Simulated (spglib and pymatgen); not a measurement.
The cell below is in an arbitrary setting: basis, origin, orientation and order of atoms are not standard.

```yaml
crystal:
  lattice:
    - [0.00000, -4.30839, 0.00000]
    - [0.50981, -2.15420, 17.52529]
    - [-9.17299, 2.15420, 0.00000]
  atoms:
    - { symbol: B, position: [0.43986, 0.04859, 0.78134] }
    - { symbol: B, position: [0.05736, 0.53399, 0.13314] }
    - { symbol: B, position: [0.46356, 0.94119, 0.72134] }
    - { symbol: B, position: [0.76736, 0.99459, 0.75094] }
    - { symbol: B, position: [0.13596, 0.99459, 0.75094] }
    - { symbol: B, position: [0.38486, 0.47999, 0.10274] }
    - { symbol: B, position: [0.68876, 0.53399, 0.13314] }
    - { symbol: B, position: [0.36116, 0.58739, 0.16274] }
    - { symbol: Br, position: [0.10706, 0.07719, 0.14434] }
    - { symbol: Br, position: [0.41236, 0.76429, 0.44204] }
    - { symbol: Br, position: [0.08526, 0.36359, 0.38714] }
    - { symbol: Br, position: [0.41236, 0.26429, 0.94204] }
    - { symbol: Br, position: [0.03846, 0.59739, 0.52734] }
    - { symbol: Br, position: [0.73946, 0.16499, 0.49694] }
    - { symbol: Br, position: [0.71766, 0.45139, 0.73974] }
    - { symbol: Br, position: [0.65486, 0.69229, 0.85504] }
    - { symbol: Br, position: [0.16986, 0.83629, 0.02904] }
    - { symbol: Br, position: [0.78626, 0.93119, 0.35674] }
    - { symbol: La, position: [0.84276, 0.67539, 0.21394] }
    - { symbol: La, position: [0.22606, 0.56589, 0.87104] }
    - { symbol: La, position: [0.59866, 0.96269, 0.01304] }
    - { symbol: La, position: [0.91846, 0.13629, 0.82624] }
    - { symbol: La, position: [0.52306, 0.49089, 0.39004] }
    - { symbol: La, position: [0.90626, 0.39229, 0.05784] }
    - { symbol: La, position: [0.30166, 0.03769, 0.49404] }
    - { symbol: La, position: [0.98196, 0.85319, 0.67014] }
```

Reduce this cell to its standard setting and name the space group.

Monoclinic, point group 2/m, Pearson symbol mS52; the primitive cell holds 26 atoms. Sites, in one of the equivalent choices of origin:

Space group C2/m (No. 12); a = 18.346 Å, b = 4.308 Å, c = 19.550 Å, α = 90.00°, β = 116.30°, γ = 90.00°

```json
[
 {"atom": "La", "site": "4i", "symmetry": "m", "x": "0.1107", "y": "0.5000", "z": "0.2734"},
 {"atom": "La", "site": "4i", "symmetry": "m", "x": "0.0061", "y": "0.0000", "z": "0.6280"},
 {"atom": "La", "site": "4i", "symmetry": "m", "x": "0.3137", "y": "0.0000", "z": "0.1984"},
 {"atom": "La", "site": "4i", "symmetry": "m", "x": "0.0696", "y": "0.0000", "z": "0.9111"},
 {"atom": "B", "site": "8j", "symmetry": "1", "x": "0.0393", "y": "0.1843", "z": "0.7697"},
 {"atom": "B", "site": "4i", "symmetry": "m", "x": "0.4488", "y": "0.0000", "z": "0.1769"},
 {"atom": "B", "site": "4i", "symmetry": "m", "x": "0.4725", "y": "0.0000", "z": "0.2843"},
 {"atom": "Br", "site": "4i", "symmetry": "m", "x": "0.1729", "y": "0.0000", "z": "0.4007"},
 {"atom": "Br", "site": "4i", "symmetry": "m", "x": "0.1261", "y": "0.0000", "z": "0.1669"},
 {"atom": "Br", "site": "4i", "symmetry": "m", "x": "0.2425", "y": "0.5000", "z": "0.0720"},
 {"atom": "Br", "site": "4i", "symmetry": "m", "x": "0.1947", "y": "0.0000", "z": "0.6871"},
 {"atom": "Br", "site": "2d", "symmetry": "2/m", "x": "0.0000", "y": "0.5000", "z": "0.5000"},
 {"atom": "Br", "site": "2b", "symmetry": "2/m", "x": "0.0000", "y": "0.5000", "z": "0.0000"}
]
```

The structure is the DFT-relaxed one (GGA, GGA+U or r2SCAN) of Materials Project entry mp-510357. (spglib and pymatgen; tolerance 0.01 Å.)
